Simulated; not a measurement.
# 1T-HfSTe monolayer in a perpendicular field, part 2 of 2

What dipole does a perpendicular field induce in the 1T-HfSTe monolayer? A positive field points along +c.

Plane-wave DFT, PBE-D3(BJ), built-in PAW.

So far. Step 2 (Relaxation): The lattice constant a goes from 3.805 to 3.762 Å.

### Step 3. Single point, field 0, start network

A sawtooth potential applies the field, turning back in the middle of the vacuum. With the dipole correction the typed value is the field outside the slab. The induced dipole is small, so the SCF threshold is tight.

The cell differs from the one that the last finished run ended in (c 37.979 → 21.221 Å).

File input.yaml:

```yaml
crystal:
  lattice:
    - [3.7618506064, 0.0, 0.0]
    - [-1.8809253032, 3.2578581904, 0.0]
    - [0.0, 0.0, 21.2209094271]
  atoms:
    - { symbol: Te, position: [0.6666666667, 0.3333333333, 0.4241100048] }
    - { symbol: Hf, position: [0.0, 0.0, 0.5142362462] }
    - { symbol: S, position: [0.3333333333, 0.6666666667, 0.5758899952] }
kpoints:
  mp_grid: { grid: [12, 12, 1] }
  band_path:
    path: [[0, 0, 0], [0.5, 0, 0], [0.33333333, 0.33333333, 0], [0, 0, 0]]
    npoints: 16
hamiltonian:
  xc: pbe
  dispersion: d3bj
scf:
  occupations: { method: fermi_dirac, width: 0.02585 }
  convergence: { dr2_threshold: 1.0e-10 }
efield:
  axis: 3
  dipole_correction: true
  ramp_position: 0.97
  ramp_width: 0.06
  amplitude: 0
output:
  dos: { projected: true, e_range: [-6, 5] }
  write_potential: true
  write_density: true
  volumetric_format: npy
  elf: true
```

On the command line:

```console
$ dft run input.yaml --threads 2 --pin off --max-ram 3072MiB --backend cpu --events-out ev --progress --plain --runs-dir out
```

Numbers of over 12 decimals in the logs are rounded to 6 here.

Output:

```text
[...]
Crystal: 3 atoms, lattice volume = 260.074 Å³
Basis set: ecut = 420 eV, 5111 PW (Γ)
Bands: 29, of which v1, the nominal top of the filled ones, is band 24 counted from 1 (23 counted from 0)
Symmetry: 6 space group operations
[...]
k-points: 19 of 144 (time reversal used)
[...]
SCF iter   1: F=—  HF=-23607.754031 eV  |F-HF|=—  |Δ(HF+E_count)|=         —  Δρ=2.16e-3  dr2=1.31e-1  ethr=1.77e-3  p=-0.045 e·Å  D=-3.16e-2 V/Å  ΔV_dip=0.67 eV  dr2_dipole=3.65e-2  V_vac-E_F(+/−)=4.86/4.19 eV  ⟨swp⟩=9.1  Hψ=2689  notcnv=0
efield: sawtooth ramp at fractional position 0.9700 (set: `efield.ramp_position`, or a place that a band, a saddle search or an elastic batch's reference lends), width 0.0600; the density the first Hamiltonian is built on has a dipole p = -0.045 e·Å; the dipole correction subtracts the counter field D = -3.16e-2 V/Å, which shifts the + side's vacuum level by +0.67 eV against the − side's; the planar-averaged density in the ramp window peaks in size at 7.0e-6 e/Å³
[...]
SCF iter   2: F=—  HF=-23607.808795 eV  |F-HF|=—  |Δ(HF+E_count)|=   5.48e-2  Δρ=4.74e-3  dr2=6.33e-1  ethr=2.73e-4  p=0.044 e·Å  D=3.05e-2 V/Å  ΔV_dip=-0.65 eV  dr2_dipole=1.36e-1  V_vac-E_F(+/−)=4.65/5.30 eV  ⟨swp⟩=3.9  Hψ=1107  notcnv=0  defer=11  recentre
[...]
SCF iter  12: F=-23607.739692 eV  HF=-23607.739692 eV  |F-HF|=4.00e-11  |Δ(HF+E_count)|=  1.06e-10  Δρ=5.35e-8  dr2=9.55e-12  ethr=1.00e-12  p=-0.008 e·Å  D=-5.53e-3 V/Å  ΔV_dip=0.12 eV  dr2_dipole=5.85e-13  V_vac-E_F(+/−)=4.72/4.60 eV  ⟨swp⟩=7.6  Hψ=1502  notcnv=0
SCF 1 converged in 12 iterations: F = -23607.739692 eV  dr2 = 9.55e-12
[...]
NSCF: frozen V_eff on 49 k-points
efield: sawtooth ramp at fractional position 0.9700 (kept from the solve that this one continues, or follows in the run), width 0.0600; the density the first Hamiltonian is built on has a dipole p = -0.008 e·Å; the dipole correction subtracts the counter field D = -5.53e-3 V/Å, which shifts the + side's vacuum level by +0.12 eV against the − side's; the planar-averaged density in the ramp window peaks in size at 2.6e-6 e/Å³
WARN: The output density's exchange-correlation potential varies sharply where the density is thin. Do not read a vacuum level from v_tot or v_xc, or from such a field of the output density. On a cell that repeats whose density bears no net charge and no dipole along the vacuum's axis use v_es (v_loc + v_h of the components); under efield.dipole_correction with no amplitude use v_es + v_field, which holds any externa [...]
SCF converged after 12 iterations
Free energy (F): -23607.739692 eV
[...]
Internal energy: -23607.737928 eV  (E = F + TS)
E sigma→0 (E₀):  -23607.738810 eV
Entropy (-TS):   -0.001764 eV (-0.588 meV/atom)
Fermi energy:    0.072360 eV
Dipole field:    D = -0.005534 V/Å  (p = -0.007954 e·Å, saw-weighted, corrected)
Work function:   Φ+ = 4.7223 eV   Φ− = 4.6049 eV
Levels:          The Fermi level and band energies are counted from a zero that moves with the ramp; work functions are not
[...]
--- Band table (eV; the first three rows and the last of 19) ---
  k-point 0: bands = [... 20 lower, -3.6484, -2.1038, 0.3022, 0.3022, 0.8685, 0.8685, 1.5005, 3.4049, ... 1 higher]
  k-point 1: bands = [... 20 lower, -3.6258, -1.9570, -0.4613, -0.0638, 0.9488, 1.2607, 1.7449, 3.5748, ... 1 higher]
  k-point 2: bands = [... 20 lower, -3.5741, -1.9165, -1.4570, -0.5176, 0.7589, 1.7656, 1.9905, 3.4420, ... 1 higher]
  k-point 18: bands = [... 20 lower, -4.0867, -2.9634, -2.8979, -2.4510, 1.6130, 1.8310, 2.1262, 4.0314, ... 1 higher]
```

It took 38 s on 2 threads of Intel Xeon at 2.50GHz (Skylake/Cascade Lake), shared host; peak memory 0.59 GiB; 56 s of CPU time.

Numbers from this step:

```
energy at zero smearing        : -23607.7388 eV
work function, upper face      : 4.722 eV
work function, lower face      : 4.605 eV
dipole along the normal        : -0.007954 e·Å
step between the vacuum levels : 0.1174 eV
```

Running mean over a fixed 2.5 Å (it still follows the layers) of the planar mean; the ramp of the sawtooth is left out. Table of electron's electrostatic potential energy less the Fermi level by z:

z (Å), electron's electrostatic potential energy less the Fermi level (eV) and a bar from the least value:
```
      3.0       4.60 ##############################
      3.5       4.60 ##############################
      4.0       4.60 ##############################
      4.5       4.60 ##############################
      5.0       4.60 ##############################
      5.5       4.59 ##############################
      6.0       4.55 ##############################
      6.5       4.37 #############################
      7.0       3.61 ###########################
      7.5       2.35 ########################
      8.0       1.50 ######################
      8.5       0.02 ###################
      9.0      -1.59 ###############
      9.5      -3.41 ###########
     10.0      -5.09 #######
     10.5      -6.92 ##
     11.0      -7.79 
     11.5      -7.82 
     12.0      -5.96 ####
     12.5      -3.14 ###########
     13.0      -0.45 ##################
     13.5       1.95 #######################
     14.0       3.80 ############################
     14.5       4.53 ##############################
     15.0       4.68 ##############################
     15.5       4.71 ##############################
     16.0       4.72 ##############################
     16.5       4.72 ##############################
     17.0       4.72 ##############################
     17.5       4.72 ##############################
     18.0       4.72 ##############################
```

The density of states has structure finer than the step of the table below, so its rows give means over 0.25 eV, whole bins alone (the curve runs from -6 to 1.99 eV). Peaks (eV: height): -4.260: 11.4, -3.660: 16.2, -3.410: 5.56, -2.250: 4.76, 0.810: 5.04, 1.580: 4.27, 1.830: 5.23.

Table of density of states by energy, zero at the Fermi level; means over each step:

energy (eV), density of states (states/eV a cell) and a bar:
```
    -5.75        0.5 #
    -5.50        1.3 #####
    -5.25        2.1 #########
    -5.00        2.7 ############
    -4.75        1.7 #######
    -4.50        1.1 ####
    -4.25        6.4 ##############################
    -4.00        1.6 ######
    -3.75        6.1 #############################
    -3.50        2.7 ############
    -3.25        3.4 ###############
    -3.00        0.9 ###
    -2.75        1.1 ####
    -2.50        1.6 ######
    -2.25        3.5 ################
    -2.00        3.2 ##############
    -1.75        2.5 ###########
    -1.50        1.9 ########
    -1.25        1.6 ######
    -1.00        0.9 ###
    -0.75        0.6 ##
    -0.50        0.4 #
    -0.25        0.3 
     0.00        0.4 #
     0.25        1.3 #####
     0.50        1.7 #######
     0.75        2.9 #############
     1.00        1.4 ######
     1.25        0.9 ###
     1.50        1.3 #####
     1.75        2.8 #############
```

Projected DOS per atom over height of the atomic layer and energy from the Fermi level. Layers: Te Hf S from below.

Ten even steps from '_' (0.04 states/eV) to '@' (2.89 states/eV), each cell a mean:
```
..**__
__::__
__::__
__**__
__--__
______
______
______
::..__
==..__
++....
##..::
::____
..____
==::==
..==@@
....==
----##
__..::
..::==
__..::
______
```
Columns: height of the atomic layer (Å) from 9 to 12.2 (not evenly spaced); rows upwards: energy from the Fermi level (eV) from -5.96 to 1.96.

Electronic bands along the path, in eV, zero at the Fermi level:

| point | band 21 | band 22 | band 23 | band 24 | band 25 | band 26 | band 27 | band 28 |
| --- | --- | --- | --- | --- | --- | --- | --- | --- |
| Γ | -3.72 | -2.18 | 0.23 | 0.23 | 0.80 | 0.80 | 1.43 | 3.33 |
| halfway | -3.60 | -2.90 | -1.71 | -0.92 | 0.38 | 2.03 | 2.06 | 3.61 |
| M | -3.62 | -3.42 | -2.28 | -1.20 | 0.02 | 2.61 | 2.62 | 3.60 |
| halfway | -3.81 | -3.26 | -2.47 | -2.24 | 0.81 | 2.21 | 2.49 | 3.70 |
| K | -4.16 | -3.04 | -2.97 | -2.52 | 1.54 | 1.76 | 2.05 | 3.96 |
| halfway | -3.73 | -3.05 | -1.81 | -1.58 | 0.82 | 1.59 | 2.53 | 3.48 |
| Γ | -3.72 | -2.18 | 0.23 | 0.23 | 0.80 | 0.80 | 1.43 | 3.33 |

ELF in the ca plane at fractional y = 0.000, with atoms of Hf within 0.2 Å of it. It is the smooth field of the valence electrons, not physical close to the nuclei.

Values, 6 rows by 16 columns, each cell a mean:
```
0.00 0.00 0.00 0.00 0.00 0.02 0.11 0.23 0.49 0.72 0.13 0.05 0.00 0.00 0.00 0.00
0.00 0.00 0.00 0.00 0.01 0.15 0.46 0.58 0.29 0.25 0.47 0.30 0.03 0.00 0.00 0.00
0.00 0.00 0.00 0.00 0.04 0.37 0.67 0.59 0.45 0.39 0.75 0.55 0.10 0.00 0.00 0.00
0.00 0.00 0.00 0.00 0.03 0.32 0.64 0.61 0.40 0.31 0.71 0.50 0.08 0.00 0.00 0.00
0.00 0.00 0.00 0.00 0.01 0.08 0.33 0.48 0.32 0.39 0.32 0.19 0.02 0.00 0.00 0.00
0.00 0.00 0.00 0.00 0.00 0.01 0.07 0.16 0.54 0.77 0.12 0.03 0.00 0.00 0.00 0.00
```
Columns run along c (16.0 Å, from fractional 0.09 to 0.85 of the cell), rows up along a (3.8 Å). Atoms in or near the plane, at fractional coordinates: Hf at (0.51, 0.00).

Valence density in the ca plane at fractional y = 0.000, with atoms of Hf within 0.2 Å of it. It is the smooth field of the valence electrons, not physical close to the nuclei.

Ten steps, logarithmic in the rise over the least value, from '0' (0 e/Å³) to '9' (31 e/Å³), each cell a mean:
```
00000000000000000000002689741000000000000000
00000000000000000000011356421000000000000000
00000000000000000001111122111000000000000000
00000000000000000011111100111100000000000000
00000000000000000011111000111110000000000000
00000000000000000011111000111110000000000000
00000000000000000011111111111100000000000000
00000000000000000000111244311000000000000000
00000000000000000000002578631000000000000000
00000000000000000000002699841000000000000000
```
Columns run along c (16.0 Å, from fractional 0.09 to 0.85 of the cell), rows up along a (3.8 Å). Atoms in or near the plane, at fractional coordinates: Hf at (0.51, 0.00).

Electrostatic potential energy in the ca plane at fractional y = 0.000, with atoms of Hf within 0.2 Å of it. With pseudopotentials it is smooth inside the atoms' cores, unlike the true potential.

Values in eV, 6 rows by 16 columns, each cell a mean:
```
  5   5   5   5   4   3 -10 -31 -17   2   4   5   5   5   5   5
  5   5   5   5   3   0  -3 -14  -5   3   5   5   5   5   5   5
  5   5   5   5   2  -6  -2   0  -1   1   4   5   5   5   5   5
  5   5   5   5   3  -4  -2  -2  -1   2   4   5   5   5   5   5
  5   5   5   5   4   1  -4 -22  -8   3   5   5   5   5   5   5
  5   5   5   5   4   3 -12 -31 -19   2   4   5   5   5   5   5
```
Columns run along c (16.0 Å, from fractional 0.17 to 0.92 of the cell; values clipped at the 3rd and 97th percentile), rows up along a (3.8 Å). Atoms in or near the plane, at fractional coordinates: Hf at (0.51, 0.00).

The work function of the upper face is 4.72 eV.

### Step 4. Single point, field 0.1 V/Å

input.yaml, as its differences from that of step 3:

```diff
@@ -23,7 +23,6 @@
   dipole_correction: true
-  ramp_position: 0.97
-  ramp_width: 0.06
-  amplitude: 0
+  ramp_position: 0.9411
+  ramp_width: 0.1023
+  amplitude: 0.1
 output:
-  dos: { projected: true, e_range: [-6, 5] }
   write_potential: true
@@ -31,2 +30 @@
   volumetric_format: npy
-  elf: true
```

Output:

```text
[...]
Crystal: 3 atoms, lattice volume = 260.074 Å³
Basis set: ecut = 420 eV, 5111 PW (Γ)
Bands: 29, of which v1, the nominal top of the filled ones, is band 24 counted from 1 (23 counted from 0)
Symmetry: 6 space group operations
[...]
k-points: 19 of 144 (time reversal used)
[...]
k-point 0: bands = [... 20 lower, -3.6436, -2.1122, 0.2977, 0.2977, 0.8685, 0.8685, 1.5056, 3.3647, ... 1 higher]
  k-point 1: bands = [... 20 lower, -3.6208, -1.9654, -0.4655, -0.0678, 0.9489, 1.2597, 1.7488, 3.5595, ... 1 higher]
  k-point 2: bands = [... 20 lower, -3.5685, -1.9229, -1.4645, -0.5222, 0.7601, 1.7642, 1.9890, 3.4610, ... 1 higher]
  k-point 18: bands = [... 20 lower, -4.0891, -2.9672, -2.8897, -2.4644, 1.6159, 1.8271, 2.1210, 4.0272, ... 1 higher]
[key lines of the parts left out:]
SCF converged after 12 iterations
Free energy (F): -23607.740718 eV
Fermi energy:    0.075894 eV
Dipole field:    D = 0.019824 V/Å  (p = 0.028492 e·Å, saw-weighted, corrected)
```

Wall time 35 s (2 threads); peak memory 0.55 GiB.

The dipole is 0.0285 e·Å, 0.0364 e·Å from its value without field.

### Step 5. Atoms held, field -0.1 V/Å

input.yaml, as its differences from that of step 4:

```diff
@@ -25,3 +25,3 @@
   ramp_width: 0.1023
-  amplitude: 0.1
+  amplitude: -0.1
 output:
```

Output:

```text
[...]
Crystal: 3 atoms, lattice volume = 260.074 Å³
Basis set: ecut = 420 eV, 5111 PW (Γ)
Bands: 29, of which v1, the nominal top of the filled ones, is band 24 counted from 1 (23 counted from 0)
Symmetry: 6 space group operations
[...]
k-points: 19 of 144 (time reversal used)
[...]
k-point 0: bands = [... 20 lower, -3.6523, -2.0946, 0.3076, 0.3076, 0.8696, 0.8696, 1.4959, 3.4193, ... 1 higher]
  k-point 1: bands = [... 20 lower, -3.6299, -1.9478, -0.4562, -0.0590, 0.9496, 1.2627, 1.7412, 3.5635, ... 1 higher]
  k-point 2: bands = [... 20 lower, -3.5787, -1.9092, -1.4486, -0.5122, 0.7587, 1.7679, 1.9920, 3.4186, ... 1 higher]
  k-point 18: bands = [... 20 lower, -4.0835, -2.9585, -2.9051, -2.4367, 1.6109, 1.8359, 2.1322, 4.0364, ... 1 higher]
[key lines of the parts left out:]
SCF converged after 12 iterations
Free energy (F): -23607.742309 eV
Fermi energy:    0.069813 eV
Dipole field:    D = -0.030873 V/Å  (p = -0.044373 e·Å, saw-weighted, corrected)
```

Elapsed: 34 s, on 2 threads; peak memory 0.55 GiB.

The dipole is -0.0444 e·Å, -0.0364 e·Å from its value without field.

### Step 6. Response, atoms held

This step: plane-wave DFT, PBE-D3(BJ), built-in PAW; response to a field along the normal, atoms held.

The dipoles give the slope, and the difference of two potentials shows where the field is screened.

This step gave:

| Item | Value |
| --- | --- |
| equivalent conductor thickness p/(ε₀AE) | 5.379 Å |
| distance between the outer atoms | 3.221 Å |

The dipole of the cell by applied field:

| applied field (V/Å) | dipole of the cell (e·Å) |
| --- | --- |
| -0.1000 | -0.0444 |
| 0.0000 | -0.00795 |
| 0.1000 | 0.0285 |

Local field over the applied field, running mean. From the potentials at -0.1 and 0.1 V/Å; running mean over 2.5 Å. Local field over applied field against z:

```
z (Å)  local field over applied field
  4.5                           0.998
  5.0                           0.993
  5.5                           0.979
  6.0                           0.946
  6.5                           0.871
  7.0                           0.740
  7.5                           0.572
  8.0                           0.395
  8.5                           0.228
  9.0                           0.102
  9.5                          0.0493
 10.0                          0.0381
 10.5                          0.0397
 11.0                          0.0569
 11.5                          0.0915
 12.0                           0.159
 12.5                           0.282
 13.0                           0.446
 13.5                           0.621
 14.0                           0.785
 14.5                           0.903
 15.0                           0.964
 15.5                           0.988
 16.0                           0.996
 16.5                           0.999
 17.0                           1.000
```

Electrons, planar mean, per unit field. The induced electron density by z:

```
z (Å)  induced electron density (e/Å³ per V/Å)
 4.13                                   4.3e-6
 4.42                                   8.5e-6
 4.86                                   2.3e-5
 5.16                                   4.5e-5
 5.60                                   1.2e-4
 5.89                                   2.1e-4
 6.19                                   3.8e-4
 6.63                                   8.6e-4
 6.93                                  0.00143
 7.22                                  0.00222
 7.66                                  0.00337
 7.96                                  0.00333
 8.40                                  0.00149
 8.69                                   9.5e-4
 8.99                                   7.3e-4
 9.43                                   5.0e-4
 9.73                                   2.7e-4
10.02                                  -6.6e-4
10.46                                  -9.0e-4
10.76                                  -4.0e-5
11.20                                   4.2e-4
11.49                                   1.1e-4
11.79                                  -4.5e-4
12.23                                  -6.9e-4
12.53                                 -0.00156
12.82                                 -0.00305
13.26                                 -0.00350
13.56                                 -0.00262
14.00                                 -0.00128
14.29                                  -7.2e-4
14.59                                  -3.9e-4
15.03                                  -1.5e-4
15.33                                  -7.5e-5
15.62                                  -3.7e-5
16.06                                  -1.3e-5
16.36                                  -6.1e-6
16.80                                  -2.0e-6
17.09                                  -9.6e-7
```

By hand: between -0.1 and 0.1 V/Å the dipole changes by 0.07286 e·Å, a slope of 0.3643 e·Å²/V. A perfect conductor of thickness t has p = ε₀AEt, so t = 180.95 × 0.3643 / 12.256 = 5.38 Å (e/ε₀ = 180.95 V·Å, A in Å²).

The induced dipole is that of a conductor 5.38 Å thick.

### Step 7. Summary of results

```json
{
 "gap without field": "none",
 "work function, upper face": "4.72 eV",
 "step between the vacuum levels": "0.117 eV",
 "equivalent conductor thickness, atoms held": "5.38 Å"
}
```

What this shows: The induced dipole equals that of a perfect conductor 5.38 Å thick, while the outer atoms lie 3.22 Å apart. The two faces differ: the vacuum level above lies 0.12 eV higher than the one below. There is no gap over 0.03 eV, with or without the field. The main runs have no spin polarisation; a magnetic state could lie lower and would change these results. Spin-orbit coupling is left out, which matters for the bands of elements this heavy.

[Logs are printed without paths, hosts, clocks, repeated set-up lines and the standing remarks that a program may print on its own settings, such as how far it seeks lower states.]

[Hosts, paths, dates, database ids (printed as entryN), source tags and the programs' standing remarks are cut or masked in the printed files.]

[Maps of the electrostatic potential energy from the program leave out the sawtooth potential of an applied field or a dipole correction, so their vacuum need not be flat; planar profiles and work functions include it.]

[The density of states shown here was stored with 400 of the rows of the run's finer table, so its peaks can read low, often by over a quarter, or be missed, and its means over a window can be off by a tenth or more.]
